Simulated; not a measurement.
A set of cells, compared by their density of states at the Fermi level.

Cell A: a slab of Pt (fcc, Fm-3m) cut along (111), 9 atoms, hexagonal cell of 2.81 Å (6.8 Å²), symmetry P-3m1, 18.3 Å thick under 16 Å of vacuum, in-plane vectors held at the crystal's; planes from bottom to top: Pt × 9; all atoms within 0.5 Å of the crystal's sites, so no reconstruction; spin state with PBE: run without spin, k-point mesh 19×19×1.
```
CELL_PARAMETERS angstrom
      2.80863     0.00000     0.00000
      1.40432     2.43235     0.00000
      0.00000     0.00000    34.34590
ATOMIC_POSITIONS crystal
  Pt 0.33333 0.33333 0.23305
  Pt 0.66667 0.66667 0.30028
  Pt 0.00000 0.00000 0.36667
  Pt 0.33333 0.33333 0.43322
  Pt 0.66667 0.66667 0.50000
  Pt 0.00000 0.00000 0.56678
  Pt 0.33333 0.33333 0.63333
  Pt 0.66667 0.66667 0.69972
  Pt 0.00000 0.00000 0.76695
```

Cell B: a slab of Pt (fcc, Fm-3m) cut along (111), 10 atoms, hexagonal cell of 2.81 Å (6.8 Å²), symmetry P3m1, 19.3 Å thick under 16 Å of vacuum, in-plane vectors held at the crystal's; planes from bottom to top: Pt × 9 | H, its two faces unlike (dipole correction applied); added, foreign or displaced atoms, above the top plane: H bound to 3 Pt at 1.86 Å; spin state with PBE: run without spin, k-point mesh 19×19×1.
```yaml
crystal:
  lattice:
    - [2.80863, 0.00000, 0.00000]
    - [1.40432, 2.43235, 0.00000]
    - [0.00000, 0.00000, 35.25784]
  atoms:
    - { symbol: Pt, position: [0.33333, 0.33333, 0.22648] }
    - { symbol: Pt, position: [0.66667, 0.66667, 0.29198] }
    - { symbol: Pt, position: [0.00000, 0.00000, 0.35665] }
    - { symbol: Pt, position: [0.33333, 0.33333, 0.42149] }
    - { symbol: Pt, position: [0.66667, 0.66667, 0.48650] }
    - { symbol: Pt, position: [0.00000, 0.00000, 0.55153] }
    - { symbol: Pt, position: [0.33333, 0.33333, 0.61639] }
    - { symbol: Pt, position: [0.66667, 0.66667, 0.68172] }
    - { symbol: Pt, position: [0.00000, 0.00000, 0.74918] }
    - { symbol: H, position: [0.33333, 0.33333, 0.77477] }
```

Computed with an electronic-structure code (plane waves, PAW), the program's default PAW set, cutoff 420 eV, 500 eV for r2SCAN. The structures are at rest with PBE, within the held lattices; other levels are single points on them. Neutral cells; Fermi-Dirac smearing of at most 0.10 eV in the solids, energies taken to zero width. The lattices are those relaxed with PBE, so at other levels the solids can be strained, which adds to the spread. The structures are the rest points that the relaxations reached, not proven lowest. The runs are scalar-relativistic, without spin-orbit coupling. No correction for cell size. A dispersion term ran beside these levels; it doesn't touch the electrons. Both spins, broadened by a Gaussian of 0.2 eV on the run's mesh.

Problem. Give the density of states at the Fermi level (states/eV per atom) at the level PBE, cell by cell.

Solution. 
```csv
system,PBE
A,1.8
B,1.5
```

With PBE the value of A exceeds that of B by 0.3 states/eV per atom.

Problem. And at the other levels?

Solution. 
```
system  r2SCAN
------  ------
A          1.7
B          1.4
```

With r2SCAN the value of A exceeds that of B by 0.3 states/eV per atom.

The program is a first-principles code.
